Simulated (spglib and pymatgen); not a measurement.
## Nd(SiPd)2 in I4/mmm

```cif
data_Nd2Pd4Si4
_chemical_formula_sum 'Nd2 Si4 Pd4'
_space_group_name_H-M_alt 'I4/mmm'
_space_group_IT_number 139
_space_group_name_Hall '-I 4 2'
_cell_length_a 4.22094
_cell_length_b 4.22094
_cell_length_c 9.93693
_cell_angle_alpha 90.000
_cell_angle_beta 90.000
_cell_angle_gamma 90.000
loop_
_atom_site_label
_atom_site_type_symbol
_atom_site_symmetry_multiplicity
_atom_site_Wyckoff_symbol
_atom_site_fract_x
_atom_site_fract_y
_atom_site_fract_z
_atom_site_occupancy
Nd1 Nd 2 a 0.00000 0.00000 0.00000 1
Si1 Si 4 e 0.00000 0.00000 0.38062 1
Pd1 Pd 4 d 0.00000 0.50000 0.25000 1
```

Do the factor-group analysis of the Γ-point phonons.

Point group 4/mmm, 5 atoms in the primitive cell, 15 modes. Γ = A1g + B1g + 2Eg + 3A2u + 3Eu. Acoustic: A2u + Eu. IR active: 2A2u + 2Eu. Raman active: A1g + B1g + 2Eg. Silent: none. (Labels as in phonopy's character tables, standard setting.)

The structure is the DFT-relaxed one (GGA, GGA+U or r2SCAN) of Materials Project entry mp-4323. (spglib and pymatgen; tolerance 0.01 Å.)
